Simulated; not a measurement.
# The 2H-LaCl2 monolayer under a gate

Wanted: Fermi level and gate voltage of the 2H-LaCl2 monolayer as it is charged.

Program: an electronic-structure code. Level of theory: plane-wave DFT, PBE-D3(BJ), built-in PAW. Results are calculated unless marked as measured.

### Step 1. Starting point

The cell holds 3 atoms: 2 Cl and 1 La. Its edges and angles: a = 3.954 Å, b = 3.954 Å, c = 38.814 Å, α = 90.0°, β = 90.0°, γ = 120.0°. Vacuum lies along c.

### Step 2. Relaxing the slab

The starting cell is a guess, so the in-plane lattice and the atoms are relaxed first, with the slab cut off from its images along the normal.

Input file input.yaml:

```yaml
crystal:
  lattice:
    - [3.953532, 0.0, 0.0]
    - [-1.976766, 3.4238591467, 0.0]
    - [0.0, 0.0, 38.8135169967]
  atoms:
    - { symbol: Cl, position: [0.3333333333, 0.6666666667, 0.4495856431] }
    - { symbol: La, position: [0.0, 0.0, 0.5], spin: 1.0 }
    - { symbol: Cl, position: [0.3333333333, 0.6666666667, 0.5504143569] }
  periodic: [true, true, false]
magnetization:
  spin_polarized: true
kpoints:
  mp_grid: { grid: [12, 12, 1] }
hamiltonian:
  xc: pbe
  dispersion: d3bj
scf:
  occupations: { method: fermi_dirac, width: 0.05 }
  convergence: { dr2_threshold: 1.0e-09 }
relax:
  f_tol: 0.004
  max_steps: 90
  cell: {}
output:
  write_potential: true
  write_density: true
  volumetric_format: npy
```

The run is started by

```console
> dft run input.yaml --threads 4 --pin off --max-ram 12288MiB --backend cpu --events-out ev --progress --plain --runs-dir out
```

Numbers of over 12 decimals in the logs are rounded to 6 here.

The log of the run:

```text
Warning: relax.cell: scf.convergence.dr2_threshold = 1e-9 eV is looser than the 1.54969920033e-10 eV advised for a relaxation that steers and ends on the stress (1e-10 eV for each atom of the cell: 3, times the square of relax.cell.stress_2d_tol = 0.05 N/m over 13.9 Å (the atoms' height at the walk's start and 5 Å past either face), 3.594e-2 GPa, over a crystal's default 0.05). What an SCF threshold leaves in a stress goes as its square root, and in the free energy as the threshold itself, and one threshold admits the most on a small cell: [figures from the program's tests cut] Set scf.convergence.dr2_threshold to 1.54969920033e-10 eV or tighter. [rest of the remark cut]
Engine: dft, aarch64-unknown-linux-gnu
Pseudopotentials: kind: paw
Pseudopotential: Cl, paw, valence charge 7, recommended cutoff 420 eV (normal), Cl.paw
Pseudopotential: La, paw, valence charge 11, recommended cutoff 420 eV (normal), La.paw
Functional definition: PBE
  parameter kappa = 0.804
  parameter beta = 0.066725
  exchange = pbe_x(kappa = kappa, mu = beta*pi^2/3)
  correlation = pbe_c(beta = beta)
Crystal: 3 atoms, lattice volume = 525.393 Å³
Basis set: ecut = 420 eV, 10377 PW (Γ), exchange–correlation on 54×54×540 points (8 copies of the dense FFT grid, shifted against one another)
Bands: 17, of which v1, the nominal top of the filled ones, is band 13 counted from 1 (12 counted from 0)
Symmetry: 12 space group operations
Space group: P-6m2 (ITA 187), of the structure as read, at distance tolerance 8.1e-5 Å
Magnetic group: BNS 187.209 (UNI 1439), of the structure as read, at distance tolerance 8.1e-5 Å
k-points: 19 of 144 (time reversal used)
Non-local potential: Cl, projectors of the file, l = 0: 2, l = 1: 2, l = 2: 2
Non-local potential: La, projectors of the file, l = 0: 3, l = 1: 2, l = 2: 2, l = 3: 3
PAW form: soft (Blöchl's): semilocal exchange-correlation on the pseudo side does not see the compensation charge
PAW one-centre angular grid: Cl, 110 points (default); XC on 64 Gauss nodes
PAW one-centre angular grid: La, 590 points (default); XC on 64 Gauss nodes
Initial density: superposition of atomic densities (neutral atoms: chi_scale 0, normalization atom)
Starting moments: Σ|m| = 1 μB on 1 of 3 sites
Initial wavefunctions: pseudopotential atomic-orbital guess
Functional: x = pbe(κ = 0.804, μ = 0.219515), c = pbe(β = 0.066725)
SCF iter   1: F=—  HF=-8415.830261 eV  |F-HF|=—  |Δ(HF+E_count)|=         —  Δρ=6.16e-3 (↑6.16e-3 ↓5.03e-3)  dr2=9.38e-1  dr2_m=3.51e-2  M=0.826 μB ∫|m|=0.835 μB  β_m=0.30  ethr=3.10e-3  ⟨swp⟩=8.6  Hψ=4379  notcnv=0
Mixer restart at iter 1: flushing history
preconditioner: auto → LDOS  [metal: Δε(μ)=0.090 eV  Ē_g=5.854 eV  σ=0.050 eV  W_gap=0.38  n_scr=20 (ndim 8)  ℏωp=5.8 eV  f_vac=0.795  D(μ)=1.83/eV (n_scr^D=8)]
spin=Collinear: LDOS preconditioning applied to the charge; magnetization (m = ρ↑ − ρ↓) channel mixes plain (no charge-response kernel on spin).
SCF iter   2: F=—  HF=-8415.687975 eV  |F-HF|=—  |Δ(HF+E_count)|=   1.42e-1  Δρ=3.77e-3 (↑3.77e-3 ↓3.00e-3)  dr2=2.55e-1  dr2_m=1.91e-2  M=0.923 μB ∫|m|=0.931 μB  β_m=0.45  ethr=3.10e-3  ⟨swp⟩=2.8  Hψ=1434  notcnv=0
SCF iter   3: F=—  HF=-8415.745284 eV  |F-HF|=—  |Δ(HF+E_count)|=         —  Δρ=1.50e-3 (↑1.50e-3 ↓1.23e-3)  dr2=1.57e-2  dr2_m=3.89e-3  M=0.995 μB ∫|m|=1.005 μB  β_m=0.45  ethr=1.02e-3  ⟨swp⟩=4.6  Hψ=1736  notcnv=0
SCF iter   4: F=—  HF=-8415.765035 eV  |F-HF|=—  |Δ(HF+E_count)|=   1.98e-2  Δρ=9.03e-4 (↑9.03e-4 ↓6.83e-4)  dr2=5.29e-3  dr2_m=1.46e-3  M=0.998 μB ∫|m|=1.008 μB  β_m=0.73  ethr=6.29e-5  ⟨swp⟩=3.1  Hψ=1488  notcnv=0
SCF iter   5: F=—  HF=-8415.775425 eV  |F-HF|=—  |Δ(HF+E_count)|=   1.04e-2  Δρ=1.02e-4 (↑1.02e-4 ↓9.45e-5)  dr2=2.36e-4  dr2_m=6.30e-6  M=0.999 μB ∫|m|=1.008 μB  β_m=0.79  ethr=2.11e-5  ⟨swp⟩=3.0  Hψ=1562  notcnv=0
SCF iter   6: F=—  HF=-8415.775091 eV  |F-HF|=—  |Δ(HF+E_count)|=   3.34e-4  Δρ=4.90e-5 (↑4.90e-5 ↓4.07e-5)  dr2=7.30e-5  dr2_m=4.82e-7  M=0.999 μB ∫|m|=1.008 μB  β_m=0.79  ethr=9.45e-7  ⟨swp⟩=3.3  Hψ=1519  notcnv=0
SCF iter   7: F=—  HF=-8415.775066 eV  |F-HF|=—  |Δ(HF+E_count)|=   2.43e-5  Δρ=3.07e-5 (↑3.07e-5 ↓2.34e-5)  dr2=3.88e-5  dr2_m=6.30e-7  M=0.999 μB ∫|m|=1.008 μB  β_m=0.64  ethr=2.92e-7  ⟨swp⟩=2.9  Hψ=1200  notcnv=0
SCF iter   8: F=—  HF=-8415.775058 eV  |F-HF|=—  |Δ(HF+E_count)|=   8.52e-6  Δρ=1.27e-5 (↑1.27e-5 ↓6.56e-6)  dr2=2.65e-6  dr2_m=1.38e-7  M=0.999 μB ∫|m|=1.008 μB  β_m=0.82  ethr=1.55e-7  ⟨swp⟩=2.7  Hψ=1019  notcnv=0
SCF iter   9: F=—  HF=-8415.775058 eV  |F-HF|=—  |Δ(HF+E_count)|=   4.17e-7  Δρ=2.60e-6 (↑2.60e-6 ↓1.31e-6)  dr2=1.41e-7  dr2_m=8.26e-9  M=0.999 μB ∫|m|=1.008 μB  β_m=0.82  ethr=1.06e-8  ⟨swp⟩=2.9  Hψ=1281  notcnv=0
SCF iter  10: F=—  HF=-8415.775058 eV  |F-HF|=—  |Δ(HF+E_count)|=   2.29e-9  Δρ=4.02e-7 (↑4.02e-7 ↓3.14e-7)  dr2=1.50e-9  dr2_m=3.70e-10  M=0.999 μB ∫|m|=1.008 μB  β_m=0.91  ethr=5.65e-10  ⟨swp⟩=3.3  Hψ=1363  notcnv=0
SCF iter  11: F=-8415.775058 eV  HF=-8415.775058 eV  |F-HF|=3.37e-10  |Δ(HF+E_count)|=   3.65e-9  Δρ=9.05e-8 (↑9.05e-8 ↓7.56e-8)  dr2=8.52e-11  dr2_m=1.44e-11  M=0.999 μB ∫|m|=1.008 μB  ethr=4.00e-12  ⟨swp⟩=8.5  Hψ=5382  notcnv=0
SCF 1 converged in 11 iterations: F = -8415.775058 eV  dr2 = 8.52e-11
  greatest PAW one-centre occupation: 0.972 electrons in one spin orbital (limit 2), on the La atom at site 1 (counted from 0), in its partial waves of l = 0
relax step   1: F+E_penalty+E_count = -8415.77505753 eV  Δ(F+E_penalty+E_count) = +0.000e0 eV  max|allowed force component| = 8.899e-1 eV/Å  Δτ_max = 0.0000 Å  P = -1.193 N/m  Ω = 525.393 Å³  fix = [c, alpha, beta]  reactions: c +0.000 N/m  (11 SCF iters, accepted)
Crystal: 3 atoms, lattice volume = 528.453 Å³
Basis set: ecut = 420 eV, 10449 PW (Γ), exchange–correlation on 54×54×540 points (8 copies of the dense FFT grid, shifted against one another)
Initial density: handed on by an earlier stage of this run
Starting moments: Σ|m| = 1 μB on 1 of 3 sites; this step starts from the density that it was given
Initial wavefunctions: those handed on with the density
iter 1 solved again at ethr=1.21e-3 eV; its pass at ethr=3.10e-3 eV (dr2=3.02e-1 eV) is discarded
SCF iter   1: F=—  HF=-8415.981152 eV  |F-HF|=—  |Δ(HF+E_count)|=         —  Δρ=2.18e-3 (↑2.18e-3 ↓1.82e-3)  dr2=2.97e-1  dr2_m=1.31e-3  M=1.000 μB ∫|m|=1.012 μB  β_m=0.30  ethr=1.21e-3  ⟨swp⟩=1.7  Hψ=6933  notcnv=0
[...]
SCF iter   4: F=—  HF=-8415.935717 eV  |F-HF|=—  |Δ(HF+E_count)|=   3.48e-5  Δρ=1.21e-5 (↑1.21e-5 ↓9.88e-6)  dr2=2.57e-6  dr2_m=1.23e-7  M=1.000 μB ∫|m|=1.010 μB  β_m=0.59  ethr=2.73e-7  ⟨swp⟩=3.0  Hψ=1348  notcnv=0
SCF iter   5: F=—  HF=-8415.935717 eV  |F-HF|=—  |Δ(HF+E_count)|=   1.38e-7  Δρ=5.58e-6 (↑5.58e-6 ↓3.99e-6)  dr2=2.76e-7  dr2_m=5.09e-8  M=1.000 μB ∫|m|=1.010 μB  β_m=0.64  ethr=1.03e-8  ⟨swp⟩=3.4  Hψ=1419  notcnv=0
SCF iter   6: F=—  HF=-8415.935717 eV  |F-HF|=—  |Δ(HF+E_count)|=   2.39e-7  Δρ=1.60e-6 (↑1.60e-6 ↓1.34e-6)  dr2=2.28e-8  dr2_m=4.08e-9  M=1.000 μB ∫|m|=1.010 μB  β_m=0.76  ethr=1.10e-9  ⟨swp⟩=3.1  Hψ=1379  notcnv=0
SCF iter   7: F=—  HF=-8415.935717 eV  |F-HF|=—  |Δ(HF+E_count)|=   2.84e-8  Δρ=1.89e-7 (↑1.89e-7 ↓1.76e-7)  dr2=4.77e-10  dr2_m=6.40e-11  M=1.000 μB ∫|m|=1.010 μB  β_m=0.88  ethr=9.14e-11  ⟨swp⟩=3.0  Hψ=1378  notcnv=0
SCF iter   8: F=-8415.935717 eV  HF=-8415.935717 eV  |F-HF|=3.82e-11  |Δ(HF+E_count)|=  3.84e-10  Δρ=4.51e-8 (↑4.51e-8 ↓3.83e-8)  dr2=2.70e-11  dr2_m=2.29e-12  M=1.000 μB ∫|m|=1.010 μB  ethr=1.91e-12  ⟨swp⟩=7.8  Hψ=5165  notcnv=0
SCF 3 converged in 8 iterations: F = -8415.935717 eV  dr2 = 2.70e-11
relax step   3: F+E_penalty+E_count = -8415.93571717 eV  Δ(F+E_penalty+E_count) = -4.594e-3 eV  max|allowed force component| = 1.824e-2 eV/Å  Δτ_max = 0.0204 Å  P = +0.132 N/m  Ω = 532.037 Å³  energy of the carried Pulay correction = -1.741e-5 eV  fix = [c, alpha, beta]  reactions: c +0.000 N/m  (8 SCF iters, accepted)
[...]
relax step   4: F+E_penalty+E_count = -8415.93616503 eV  Δ(F+E_penalty+E_count) = -4.479e-4 eV  max|allowed force component| = 8.048e-3 eV/Å  Δτ_max = 0.0051 Å  P = +0.059 N/m  Ω = 534.124 Å³  energy of the carried Pulay correction = -2.284e-5 eV  fix = [c, alpha, beta]  reactions: c +0.000 N/m  (6 SCF iters, accepted)
[...]
relax step   5: F+E_penalty+E_count = -8415.93627418 eV  Δ(F+E_penalty+E_count) = -1.091e-4 eV  max|allowed force component| = 8.046e-5 eV/Å  Δτ_max = 0.0041 Å  P = +0.000 N/m  Ω = 535.821 Å³  energy of the carried Pulay correction = -2.723e-5 eV  fix = [c, alpha, beta]  reactions: c +0.000 N/m  (6 SCF iters, accepted)
Initial wavefunctions: pseudopotential atomic-orbital guess (no wavefunctions were taken with the density)
iter 1 solved again at ethr=6.23e-8 eV; its pass at ethr=3.10e-3 eV (dr2=1.56e-5 eV) is discarded
SCF iter   1: F=—  HF=-8415.936222 eV  |F-HF|=—  |Δ(HF+E_count)|=         —  Δρ=2.92e-6 (↑2.92e-6 ↓2.88e-6)  dr2=8.75e-9  dr2_m=5.19e-10  M=1.000 μB ∫|m|=1.010 μB  β_m=0.65  ethr=6.23e-8  ⟨swp⟩=8.3  Hψ=8387  notcnv=0
preconditioner: auto → Resta (q_TF=auto, 1.637 Å⁻¹)  ε∞=2.0  [insulator: Δε(μ)=0.721 eV  Ē_g=5.872 eV  σ=0.050 eV  W_gap=1.00  n_scr=20 (ndim 8)  ℏωp=5.8 eV  f_vac=0.812  D(μ)=0.00/eV (n_scr^D=0)  ε∞_Penn≈2.0  vacuum switching on, ρ_ref=2.5e-3 e/Å³]
spin=Collinear: Resta preconditioning applied to the charge; magnetization (m = ρ↑ − ρ↓) channel mixes plain (no charge-response kernel on spin).
SCF iter   2: F=—  HF=-8415.936292 eV  |F-HF|=—  |Δ(HF+E_count)|=   6.93e-5  Δρ=1.04e-6 (↑1.04e-6 ↓1.03e-6)  dr2=1.46e-9  dr2_m=7.50e-11  M=1.000 μB ∫|m|=1.010 μB  β_m=0.61  ethr=3.50e-11  ⟨swp⟩=5.1  Hψ=2175  notcnv=0
SCF iter   3: F=—  HF=-8415.936305 eV  |F-HF|=—  |Δ(HF+E_count)|=   1.36e-5  Δρ=2.09e-7 (↑2.09e-7 ↓1.83e-7)  dr2=6.27e-10  dr2_m=7.45e-12  M=1.000 μB ∫|m|=1.010 μB  β_m=0.52  ethr=5.85e-12  ⟨swp⟩=3.8  Hψ=1482  notcnv=0
SCF iter   4: F=-8415.936306 eV  HF=-8415.936306 eV  |F-HF|=1.49e-9  |Δ(HF+E_count)|=   1.13e-6  Δρ=2.91e-8 (↑2.91e-8 ↓2.58e-8)  dr2=1.25e-11  dr2_m=8.42e-13  M=1.000 μB ∫|m|=1.010 μB  ethr=2.51e-12  ⟨swp⟩=7.9  Hψ=4764  notcnv=0
SCF 6 converged in 4 iterations: F = -8415.936306 eV  dr2 = 1.25e-11
relax step   6: F+E_penalty+E_count = -8415.93630631 eV  Δ(F+E_penalty+E_count) = -3.212e-5 eV  max|allowed force component| = 6.986e-5 eV/Å  Δτ_max = 0.0000 Å  P = +0.001 N/m  Ω = 535.821 Å³  fix = [c, alpha, beta]  reactions: c +0.000 N/m  stress off target by 9.46e-4 N/m on what of the cell is left free  SCF on the basis re-selected at this cell (its energy is not comparable with the rows above)  (4 SCF iters)
basis re-selected at this cell: Δ(F+E_penalty+E_count) = -3.212e-5 eV, ΔP = +0.001 N/m vs the last step (what re-selecting the basis moved, of the pressure what is left beyond the Pulay correction that the steps carried, after the strain that the cell walked since its last selection, with what the two solves' SCF thresholds leave and, on support functions, any second-order correction that the steps lacked; it is no m [...]
WARN: The output density's exchange-correlation potential varies sharply where the density is thin. Do not read a vacuum level from v_tot or v_xc, or from such a field of the output density. On a cell that repeats whose density bears no net charge and no dipole along the vacuum's axis use v_es (v_loc + v_h of the components); under efield.dipole_correction with no amplitude use v_es + v_field, which holds any externa [...]
SCF converged after 4 iterations
Magnetization: 0.9998 μB (12.9999 up, 12.0001 down)
Absolute magnetization: 1.0100 μB (∫|ρ↑−ρ↓|, with the PAW one-centre terms)
Spin contamination: 0.0017 ħ² per cell (⟨S²⟩ above its minimum at these occupations)
Per-site moments (μB) at R_I (Å): [(0.021599, 1.198942), (0.334219, 1.198942), (0.021599, 1.198942)]
Free energy (F): -8415.936306 eV
Harris-Foulkes:  -8415.936306 eV  (|F-HF|=1.49e-9)
Internal energy: -8415.936234 eV  (E = F + TS)
E sigma→0 (E₀):  -8415.936270 eV
Entropy (-TS):   -0.000072 eV (-0.024 meV/atom)
Fermi energy:    -3.965194 eV
--- Per-component energies (eV) ---
  E_band       = -401.165275
  E_kinetic    = 514.422184
  E_local      = -33820.743690  (includes V_loc(G=0)·N_el)
  E_nonlocal   = 153.760518
  E_hartree    = 16600.819997
  E_xc         = -353.763992
  E_vxc        = -391.810125  (∫ρ·V_xc dr)
  E_paw        = -6735.951692  (= ΣΔE_a)
  E_vpaw       = -58.434790  (= ΣTr[D̂ρ^β])
  E_aug_tail   = 0.000179  (compensation charges beyond the density's cutoff)
  E_ewald      = 15226.037700
  E_disp       = -0.517438  (pairwise vdW)
  E_smearing   = -0.000072  (= −TS)
  E_closure    = -0.000000  (closes the sum)
  Σ components = -8415.936306   (vs F -8415.936306, Δ=0.00e0)
--- Forces (eV/Å), atoms counted from 1 ---
  atom   1  Cl    -0.00000000    -0.00000000    -0.00006986
  atom   2  La    -0.00000000     0.00000000     0.00000000
  atom   3  Cl    -0.00000000    -0.00000000     0.00006986
  max |Σ_I F_I| component: 2.04e-16 eV/Å
--- 2D stress c σ (N/m, compression-positive) ---
        0.000946       0.000000       0.000000
        0.000000       0.000946       0.000000
        0.000000       0.000000       0.000000
  P = ½ c Tr σ = 0.0009 N/m
--- Band table (eV; the first three rows and the last of 38) ---
  k-point 0 ↑: bands = [... 9 lower, -8.8728, -8.8728, -8.6313, -4.4346, -3.1156, -2.9563, -2.9563, -2.7858]
  k-point 1 ↑: bands = [... 9 lower, -8.9464, -8.9038, -8.5597, -4.4298, -3.0974, -2.9876, -2.9766, -2.8286]
  k-point 2 ↑: bands = [... 9 lower, -8.9860, -8.8890, -8.5057, -4.4849, -3.0665, -3.0398, -2.9549, -2.8943]
  k-point 18 ↓: bands = [... 9 lower, -9.0872, -8.8203, -8.7742, -3.1648, -2.9855, -2.8684, -2.8585, -2.7179]
  the weakly bound empty levels are not read free of the cell's end (no_gap_told)
--- Relaxed structure (5 steps of the walk, 5 accepted, 1 SCFs on fresh bases) ---
  F+E_penalty+E_count = -8415.93630631 eV   max|allowed force component| = 6.986e-5 eV/Å   (the final SCF, on the basis selected at the relaxed cell)
  cell:  # Å, volume = 535.8208 Å³
    - [3.992574, 0, 0.0]
    - [-1.996287, 3.457671, 0.0]
    - [0.0, 0.0, 38.8135169967]
  atoms:
    - { symbol: Cl, position: [0.333333, 0.666667, 0.454387] }
    - { symbol: La, position: [0.0, -2.878355989888597e-17, 0.5] }
    - { symbol: Cl, position: [0.333333, 0.666667, 0.545613] }
```

Elapsed: 63 s, on 4 threads of Arm Neoverse V1, shared host; peak memory 0.94 GiB; 4.1 min of CPU time.

Step by step:

```
step  energy less that of the first step (eV)  largest force component (eV/Å)  volume (Å³)
   1                                   0.0000                          0.8899       525.39
   2                                  -0.1561                          0.1404       528.45
   3                                  -0.1607                          0.0182       532.04
   4                                  -0.1611                          0.0080       534.12
   5                                  -0.1612                          0.0001       535.82
  6*                                  -0.1612                          0.0001       535.82
```

Relaxation steps marked * repeat the geometry before them on a plane-wave basis chosen anew for their cell, so energy and pressure can jump there.

Forces are held to the 12 operations that the run works with; a distortion that breaks them can't arise in this run.

```
cell as run  before  after  change
      a (Å)   3.954  3.993  +1.0 %
      b (Å)   3.954  3.993  +1.0 %
```

The atoms that moved most (Å, along periodic axes as changes of fractional coordinates times the final cell, across vacuum about the mean position):

```
atom     dx     dy      dz  length
 Cl3  0.000  0.000  -0.186   0.186
 Cl1  0.000  0.000   0.186   0.186
```

Final coordinates:

```cif
data_structure
_symmetry_space_group_name_H-M 'P 1'
_symmetry_Int_Tables_number 1
_cell_length_a 3.9926
_cell_length_b 3.9926
_cell_length_c 38.8135
_cell_angle_alpha 90.000
_cell_angle_beta 90.000
_cell_angle_gamma 120.000
_cell_volume 535.82
loop_
_atom_site_label
_atom_site_type_symbol
_atom_site_fract_x
_atom_site_fract_y
_atom_site_fract_z
_atom_site_occupancy
Cl1 Cl 0.33333 0.66667 0.45439 1
La2 La 0.00000 0.00000 0.50000 1
Cl3 Cl 0.33333 0.66667 0.54561 1
```

This step gave:

| Item | Value |
| --- | --- |
| total moment | 0.9998 μB |
| site moments | 0.02160, 0.3342, 0.02160 μB |

Site moment by atom:

```
atom  site moment (μB)
 Cl1             0.022
 La2             0.334
 Cl3             0.022
```

The lattice constant a goes from 3.954 to 3.993 Å.

(Continued in part 2 of 4.)

[Logs are printed without paths, hosts, clocks, repeated set-up lines and the standing remarks that a program may print on its own settings, such as how far it seeks lower states.]

[Hosts, paths, dates, database ids (printed as entryN), source tags and the programs' standing remarks are cut or masked in the printed files.]

[Maps of the electrostatic potential energy from the program leave out the sawtooth potential of an applied field or a dipole correction, so their vacuum need not be flat; planar profiles and work functions include it.]
